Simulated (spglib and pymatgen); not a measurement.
Ta5Ga3: one structure

This cell was written in a non-standard basis with a shifted origin.

```
Ta5Ga3
1.0
   10.87637    -2.79481    -4.87190
   -2.36222    -0.96891     7.16875
    1.56916    -5.85755     4.59748
Ga Ta
6 10
Cartesian
  9.42082  -7.42893   1.56521
  2.28409  -1.96624   2.30019
  5.31518  -4.14904   2.14630
  0.00638  -0.95937   1.68574
  4.45488  -1.91928  -1.01720
  8.71196  -3.80114   0.13123
  5.93467  -5.19351   4.58927
  0.74871  -4.87603   7.87608
 11.54578  -7.59766  -0.13739
  3.19022  -3.98031   3.84890
  0.41035  -1.73584   4.26966
  7.36800  -5.78898   1.85576
  6.43911  -7.35337   6.29100
  8.71454  -7.43797   4.16850
 -0.48210  -2.15868   6.88502
  3.65925  -5.10891   6.71176
```

Task: Determine the space group and list the independent atoms.

Result: Tetragonal, point group 4/mmm, Pearson symbol tI32; the primitive cell holds 16 atoms. Sites, in one of the equivalent choices of origin:

Space group I4/mcm (No. 140); a = 6.7798 Å, b = 6.7798 Å, c = 11.8198 Å, α = 90.00°, β = 90.00°, γ = 90.00°

```tsv
atom	site	symmetry	x	y	z
Ta	4c	4/m..	0.0000	0.0000	0.0000
Ta	16l	..m	0.3388	0.1612	0.1562
Ga	4a	422	0.0000	0.0000	0.2500
Ga	8h	m.2m	0.1338	0.3662	0.0000
```

The structure is the DFT-relaxed one (GGA, GGA+U or r2SCAN) of Materials Project entry mp-1188462. Worked out with spglib and pymatgen to 0.01 Å.
